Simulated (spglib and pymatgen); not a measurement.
Space group P-6m2 (No. 187); a = b = 4.085 Å, c = 4.033 Å, α = β = 90.00°, γ = 120.00°

| atom | site | symmetry | x | y | z |
|---|---|---|---|---|---|
| Gd | 1e | -6m2 | 0.6667 | 0.3333 | 0.0000 |
| Si | 1d | -6m2 | 0.3333 | 0.6667 | 0.5000 |
| Cu | 1b | -6m2 | 0.0000 | 0.0000 | 0.5000 |

Problem. Describe the stacking of atomic layers parallel to (110) and the surface mesh of an ideal cut.

Solution. Surface mesh 4.033 Å × 7.075 Å, angle 90.0°, area 28.53 Å². The stacking repeats (up to a lateral shift) every 2.042 Å. Layers (atoms within 0.1 Å grouped), per mesh:

```
layer  height (Å)     atoms  gap to next (Å)
-----  ----------  --------  ---------------
1            0.00  Cu Gd Si             2.04
```

Structure: Materials Project mp-1224712, relaxed with DFT. Worked out with spglib and pymatgen to 0.01 Å.
